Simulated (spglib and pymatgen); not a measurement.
This cell was written in a non-standard basis with a shifted origin.

```cif
data_La6P17Pd6
_chemical_formula_sum 'La6 P17 Pd6'
_space_group_name_H-M_alt 'P 1'
_space_group_IT_number 1
_cell_length_a 10.47011
_cell_length_b 10.47011
_cell_length_c 9.06739
_cell_angle_alpha 125.264
_cell_angle_beta 125.264
_cell_angle_gamma 90.000
loop_
_space_group_symop_operation_xyz
  'x, y, z'
loop_
_atom_site_label
_atom_site_type_symbol
_atom_site_fract_x
_atom_site_fract_y
_atom_site_fract_z
_atom_site_occupancy
La1 La 0.15285 0.96497 0.90030 1
La2 La 0.15285 0.67945 0.32926 1
La3 La 0.43837 0.67945 0.90030 1
La4 La 0.72389 0.25049 0.47134 1
La5 La 0.72389 0.96497 0.90030 1
La6 La 0.43837 0.25049 0.90030 1
P1 P 0.21860 0.96497 0.31790 1
P2 P 0.43837 0.96497 0.33780 1
P3 P 0.43837 0.32760 0.48270 1
P4 P 0.00087 0.96497 0.46280 1
P5 P 0.43837 0.74520 0.31790 1
P6 P 0.07574 0.60234 0.75744 1
P7 P 0.65814 0.18474 0.75744 1
P8 P 0.21860 0.32760 0.04316 1
P9 P 0.80100 0.96497 0.48270 1
P10 P 0.65814 0.54737 0.48270 1
P11 P 0.80100 0.74520 0.04316 1
P12 P 0.87587 0.40247 0.33780 1
P13 P 0.43837 0.96497 0.90030 1
P14 P 0.43837 0.52747 0.46280 1
P15 P 0.85597 0.60234 0.31790 1
P16 P 0.02077 0.18474 0.48270 1
P17 P 0.07574 0.38257 0.31790 1
Pd1 Pd 0.18837 0.21497 0.40030 1
Pd2 Pd 0.93837 0.21497 0.90030 1
Pd3 Pd 0.93837 0.71497 0.90030 1
Pd4 Pd 0.68837 0.71497 0.40030 1
Pd5 Pd 0.68837 0.46497 0.90030 1
Pd6 Pd 0.18837 0.46497 0.90030 1
```

Problem. Determine the space group and list the independent atoms.

Solution. Cubic, point group -43m, Pearson symbol cI58; the primitive cell holds 29 atoms. Sites, in one of the equivalent choices of origin:

Space group I-43m (No. 217); a = b = c = 10.470 Å, α = β = γ = 90.00°

```
atom  site  symmetry       x       y       z
----  ----  --------  ------  ------  ------
La     12e      2.mm  0.0000  0.0000  0.2855
P      24g       ..m  0.2088  0.2088  0.4286
P       8c       .3m  0.2187  0.2187  0.2187
P       2a      -43m  0.0000  0.0000  0.0000
Pd     12d      -4..  0.0000  0.2500  0.5000
```

Structure: Materials Project mp-504775, relaxed with DFT. Worked out with spglib and pymatgen to 0.01 Å.
